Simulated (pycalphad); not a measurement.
Computed with pycalphad from the COST 507 light-alloy database (1999), at 1 atm. The database dates from 1999; later assessments differ in places, in temperatures and in the compounds included. Kinetics are ignored, which matters at the lower temperatures.

Molar enthalpy of Ta-53.49Ti (wt.%) in equilibrium (SER reference):

```csv
T (K),H (kJ/mol),phases
3500,142.57,liquid
3300,133.48,liquid
3100,124.39,liquid
2900,115.31,liquid
2700,106.25,liquid
2500,97.22,liquid
2300,88.23,liquid
2200,83.75,liquid
2100,67.36,bcc + liquid
2000,58.28,bcc
1900,54.62,bcc
1700,47.68,bcc
1500,41.20,bcc
1300,35.08,bcc
1100,29.20,bcc
900,20.27,hcp + bcc
700,11.97,hcp + bcc
500,5.60,hcp + bcc
```

Cooling from 2200 K to 2000 K, across the freezing range, releases 25.5 kJ/mol, or 350 J/g. The slope is 45 J/(mol K) in the liquid and 37 J/(mol K) just below the solidus, where it includes any heat of precipitation. Liquidus 2159 K, solidus 2082 K. Changes were sought between steps of 100 K, so a narrower field can be missed.
